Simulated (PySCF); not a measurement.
Gas-phase reaction: 6 (CH₃)₂SiCl₂ = 4 CH₃SiCl₃ + C₂H₆ + 2 (CH₃)₃Si

Computed with PySCF and rigid-rotor harmonic-oscillator thermochemistry at 1 bar. † marks an energy on the PBE0/def2-TZVP geometry and frequencies. CCSD(T) freezes the core. Open shells (unrestricted): (CH₃)₃Si (multiplicity 2); the rest are closed-shell singlets. B3LYP is the form with VWN-RPA correlation. (CH₃)₃Si: computed as isolated molecules; such fragments, hydroxides, amides, oligomers or adducts are transient or little studied in the gas. CCSD(T) isn't extrapolated to the basis-set limit.

CCSD(T)/def2-SVP† gives ΔH°(298 K) = 442 kJ.

**Question.** What do PBE/def2-TZVP†, B3LYP/def2-TZVP†, BLYP/def2-TZVP† give?

**Answer.** PBE/def2-TZVP†: 431 kJ; B3LYP/def2-TZVP†: 442 kJ; BLYP/def2-TZVP†: 421 kJ. For scale, ΔH°(298 K) is 442 kJ at this level, 497 kJ at ωB97M-V/def2-TZVP†, and runs from 397 to 497 kJ over the 19 levels computed.
